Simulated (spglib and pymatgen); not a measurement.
Simulated powder pattern, Fe Kα, λ = 1.93735 Å (kinematic, ideal powder, no thermal factors, no anomalous dispersion; the 14 strongest lines at most, above 1 %, up to 2θ = 90°):

```json
[
 {"2θ (°)": "56.49", "I/Imax (%)": "100"},
 {"2θ (°)": "66.09", "I/Imax (%)": "31"},
 {"2θ (°)": "66.56", "I/Imax (%)": "15"}
]
```

**Question.** To which candidate does the pattern belong?
A) Ni2Ge, P6₃/mmc (No. 194), a = b = 3.9798 Å, c = 5.0239 Å, α = β = 90.00°, γ = 120.00°
B) FeCo, Pm-3m (No. 221), a = b = c = 2.8390 Å, α = β = γ = 90.00°
C) Fe3Ge, Pm-3m (No. 221), a = b = c = 3.6605 Å, α = β = γ = 90.00°
D) FeNi, P4/mmm (No. 123), a = b = 2.5122 Å, c = 3.5308 Å, α = β = γ = 90.00°

**Answer.** D, FeNi, P4/mmm (No. 123), a = b = 2.5122 Å, c = 3.5308 Å, α = β = γ = 90.00°

Other candidates: Fe3Ge, DFT-relaxed, Materials Project mp-20344; Ni2Ge, DFT-relaxed, Materials Project mp-1594; FeCo, DFT-relaxed, Materials Project mp-2090.

Structure: Materials Project mp-2213, relaxed with DFT. (spglib and pymatgen; tolerance 0.01 Å.)
